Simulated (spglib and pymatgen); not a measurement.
Space group Cmcm (No. 63); a = 3.9963 Å, b = 10.2797 Å, c = 5.6802 Å, α = β = γ = 90.00°

```tsv
atom	site	symmetry	x	y	z
Tm	4c	m2m	0.0000	0.6901	0.2500
Al	4a	2/m..	0.0000	0.0000	0.0000
Ge	4c	m2m	0.0000	0.3931	0.2500
```

All Ge atoms are moved by 0.15 Å along [100], the rest is kept.

### Question
Give the symmetry of the changed crystal and its independent sites.

### Answer
Orthorhombic, point group mm2 (order 4, from 8), Pearson symbol oS12. Sites in one of the equivalent settings:

Space group Ama2 (No. 40); a = 5.6802 Å, b = 10.2797 Å, c = 3.9963 Å, α = 90.00°, β = 90.00°, γ = 90.00°

| atom | site | symmetry | x | y | z |
|---|---|---|---|---|---|
| Tm | 4b | m.. | 0.2500 | 0.3099 | 0.0000 |
| Al | 4a | ..2 | 0.0000 | 0.0000 | 0.0000 |
| Ge | 4b | m.. | 0.2500 | 0.1069 | 0.5375 |

Structure: Materials Project mp-1072024, relaxed with DFT. By spglib and pymatgen, symprec 0.01 Å.
